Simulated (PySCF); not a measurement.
Ligand exchange on a metal centre used in film growth or etching (Zr Cl-OH). All species are isolated molecules in the gas phase. One relaxed conformer stands for each flexible species; it need not be the lowest.

Quantity: redistribution energy (mixed species minus the weighted end members), in kcal/mol.

A: 3 of 4 Cl replaced by OH: [Zr(Cl)(OH)3]
B: 1 of 4 Cl replaced by OH: [Zr(Cl)3(OH)]
C: 2 of 4 Cl replaced by OH: [Zr(Cl)2(OH)2]

**Question.** Order them by redistribution energy (mixed species minus the weighted end members) (lowest first) at the level PBE-D3(BJ)/def2-TZVP // PBE-D3(BJ)/def2-SVP (PySCF).

**Answer.** C (-4.60 kcal/mol), A (-3.65 kcal/mol), B (-3.19 kcal/mol)
